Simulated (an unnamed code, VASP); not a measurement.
# GaSb in two plane-wave programs, part 2 of 2

One calculation is typed for both programs; each brings its own data sets and cutoff. How far apart do they land?  The cell comes out of the VASP series on this material, whose earlier steps may have relaxed, scaled or displaced it; both programs get it as it stands.

VASP 6.6.1 and the unnamed code.

So far. Step 4 (Differences): The walks stopped with 0.04 GPa left in the unnamed code and -0.01 GPa in VASP; each walk ends within a tolerance, so the volume difference is uncertain by about these residues over the bulk modulus, most in soft cells.

## Step 5: unnamed code: zone-centre phonons, r2SCAN

Level of this step: the unnamed code beside VASP: Kohn-Sham DFT, plane waves, r2SCAN (unnamed code).

Second derivatives magnify differences that forces hide, and they need a tight electronic threshold. The cell compared in this pair holds 57.68 Å³, against 55.48 Å³ for the pair before.

Contents of input.yaml:

```yaml
crystal:
  lattice:
    - [0.0, 3.0666107397, 3.0666107397]
    - [3.0666107397, 0.0, 3.0666107397]
    - [3.0666107397, 3.0666107397, 0.0]
  atoms:
    - { symbol: Sb, position: [0.25, 0.25, 0.25] }
    - { symbol: Ga, position: [0.0, 0.0, 0.0] }
hamiltonian:
  xc: r2scan
  pseudopotentials: { kind: paw }
kpoints:
  mp_grid: { grid: [10, 10, 10] }
scf:
  occupations: { method: gaussian, width: 0.03 }
phonons:
  method: dfpt
  qpoints: [[0, 0, 0]]
```

Launch:

```bash
dft run input.yaml --threads 4 --pin off --max-ram 9216MiB --backend cpu --events-out ev --progress --plain --runs-dir out
```

Numbers of over 12 decimals in the logs are rounded to 6 here.

Output:

```text
[...]
Crystal: 2 atoms, lattice volume = 57.677 Å³
Basis set: ecut = 500 eV, 1459 PW (Γ), exchange–correlation on 160×160×160 points (125 copies of the dense FFT grid, shifted against one another)
Bands: 18, of which v1, the nominal top of the filled ones, is band 14 counted from 1 (13 counted from 0)
Symmetry: 24 space group operations
k-points: 171 of 1000 (irreducible under 4 space group operations, time reversal used)
[...]
ASR residual per site (eV/Å²): 1.45e-5 2.21e-5
  Γ frequencies (cm⁻¹): 0.00 0.00 0.00 223.11 223.11 223.11
  non-analytic LO–TO correction: not included (Born effective charges unavailable; polar crystals: no LO–TO splitting at Γ)
--- Phonons (arbitrary-q DFPT): 1 explicit q-point ---
  q = [0, 0, 0] (of the zone-centre solve; hermiticity 1.52e-5, symmetrization 3.03e-13): -0.00 0.00 0.00 223.11 223.11 223.11
  sum rule: each row above includes the acoustic sum rule's correction from the zone centre's row sums; it moved no ω² by more than (0.29 cm⁻¹)²
[key lines of the parts left out:]
SCF converged after 9 iterations
Free energy (F): -10289.864715 eV
Fermi energy:    7.627742 eV
```

It took 52 s on 4 threads of Arm Neoverse V1, shared host; peak memory 1.7 GiB.

## Step 6: VASP: zone-centre phonons, r2SCAN

The same cell, functional, mesh and smearing now go to VASP, with its own data sets and cutoff.

Contents of INCAR:

```
SYSTEM = GaSb
PREC = Accurate
ENCUT = 450
EDIFF = 1E-08
NELM = 100
ISMEAR = 0
SIGMA = 0.03
LREAL = .FALSE.
ALGO = Normal
METAGGA = R2SCAN
LASPH = .TRUE.
NBANDS = 15
LORBIT = 11
LWAVE = .FALSE.
LCHARG = .FALSE.
KPAR = 8
IBRION = 6
NFREE = 2
POTIM = 0.015
NSW = 1
ISIF = 2
```

Contents of POSCAR:

```
GaSb
1.0
    0.0000000000      3.0666107397      3.0666107397
    3.0666107397      0.0000000000      3.0666107397
    3.0666107397      3.0666107397      0.0000000000
Sb Ga
1 1
Direct
    0.2500000000      0.2500000000      0.2500000000
    0.0000000000      0.0000000000      0.0000000000
```

Contents of KPOINTS:

```
Automatic mesh
0
Gamma
10 10 10
0 0 0
```

PAW data sets: Sb and Ga_d (PBE family, release 64).

Launch:

```bash
mpirun -np 8 vasp_std
```

Output:

```text
[banner, memory and clock lines left out]
running    8 mpi-ranks, on    1 nodes
[...]
[... a notice as in an earlier step ...]

|                                                                             |
|               ----> ADVICE to this user running VASP <----                  |
|                                                                             |
|     You enforced a specific xc type in the INCAR file but a different       |
|     [... a line on the potential file left out ...]
|     I HOPE YOU KNOW WHAT YOU ARE DOING!                                     |
|                                                                             |

 LDA part: xc-table for (None), standard interpolation
 POSCAR, INCAR and KPOINTS ok, starting setup
[...]
entering main loop
       N       E                     dE             d eps       ncg     rms          rms(c)
DAV:   1     0.474110724207E+02    0.47411E+02   -0.83702E+03  1426   0.138E+03
DAV:   2    -0.332616069017E+02   -0.80673E+02   -0.78191E+02  1585   0.297E+02
DAV:   3    -0.393326722180E+02   -0.60711E+01   -0.60383E+01  1739   0.672E+01
DAV:   4    -0.394363713550E+02   -0.10370E+00   -0.10368E+00  1664   0.986E+00
[...]
DAV:  15    -0.376045246029E+02   -0.35511E-06   -0.30294E-08  1794   0.268E-03    0.252E-04
DAV:  16    -0.376045246258E+02   -0.22875E-07   -0.14362E-08  1020   0.225E-03    0.359E-05
DAV:  17    -0.376045246176E+02    0.81495E-08   -0.66631E-10   929   0.291E-04
   1 F= -.37604525E+02 E0= -.37604525E+02  d E =-.105831E-12
[... from here on, the cycles between the ionic steps are left out ...]
   2 F= -.37603595E+02 E0= -.37603595E+02  d E =-.452470E-17
   3 F= -.37603596E+02 E0= -.37603596E+02  d E =-.449326E-17
   4 F= -.37603535E+02 E0= -.37603535E+02  d E =-.462896E-17
   5 F= -.37603532E+02 E0= -.37603532E+02  d E =-.465724E-17
 Finite differences progress:
  Degree of freedom:   2/  2
  Displacement:        2/  2
  Total:               4/  4
```

OUTCAR, selected parts (step 6):

```text
  Total        0.0015188      0.0076236      0.0076236      0.0000000     -0.1031712      0.0000000
  in kB        0.0421896      0.2117701      0.2117701      0.0000000     -2.8659132      0.0000000
  external PRESSURE =       0.1552432 kB  Pullay stress =       0.0000000 kB

 POSITION                                       TOTAL-FORCE (eV/Angst)
 -----------------------------------------------------------------------------------
      1.53331      1.53331      1.53331        -0.127191     -0.000000     -0.000000
     -0.01500      0.00000      0.00000         0.127191      0.000000      0.000000
 -----------------------------------------------------------------------------------
    total drift:                                0.007664     -0.000010     -0.000010

  FREE ENERGIE OF THE ION-ELECTRON SYSTEM (eV)
  ---------------------------------------------------
  free  energy   TOTEN  =       -37.6035315924 eV

  energy  without entropy=      -37.6035315924  energy(sigma->0) =      -37.60353159

[... 1 part as in an earlier step ...]

[... 2 further parts left out ...]
[key lines of the parts left out:]
E-fermi :   4.8396
```

## Step 7: Comparison

What differs besides the data sets and the points named for the pairs above, as far as they apply: VASP keeps PBE cores, the unnamed code makes them for the functional; the cutoff is 500 eV in the unnamed code and 450 eV in VASP; VASP uses finite displacements, the unnamed code perturbation theory. Total energies have different zeros and are not compared.

Compared:

```tsv
quantity	unnamed code	VASP	difference
mode 4 to 6 (cm⁻¹)	223.1	226.7	-1.59 %
```

## Step 8: What moves the difference

An all-electron run, which needs no data sets, serves as referee.

```tsv
run	difference in mode 4 to 6 (%)
as above	-1.6
The unnamed code's all-electron LAPW method	-1.6
```

The further unnamed-code run took 84 s on 4 threads of Arm Neoverse V1, shared host.

## Step 9: Outcome

| Quantity | Value |
| --- | --- |
| difference in volume (relaxation of cell and atoms, LDA) | -0.34 % |
| difference in mode 4 to 6 (zone-centre phonons, r2SCAN) | -1.6 % |

In words: The difference in mode 4 to 6 is -1.6 % (zone-centre phonons, r2SCAN), within the 3 % picked in this series as the mark of a large difference. For zone-centre phonons, r2SCAN: no further run halves the difference in mode 4 to 6; only the unnamed code's side was varied. The all-electron run, which needs no data set, lies 1.6 % from VASP and 0.026 % from the unnamed code's PAW result, so it sides with the unnamed code. How closely two codes agree says nothing of how well the functional describes the real material.

[Lines on the potential files, build, host, timing and source positions are cut from VASP's logs without a mark.]

[Logs are printed without paths, hosts, clocks, repeated set-up lines and the standing remarks that a program may print on its own settings, such as how far it seeks lower states.]

[Hosts, paths, dates, database ids (printed as entryN), source tags and the programs' standing remarks are cut or masked in the printed files.]
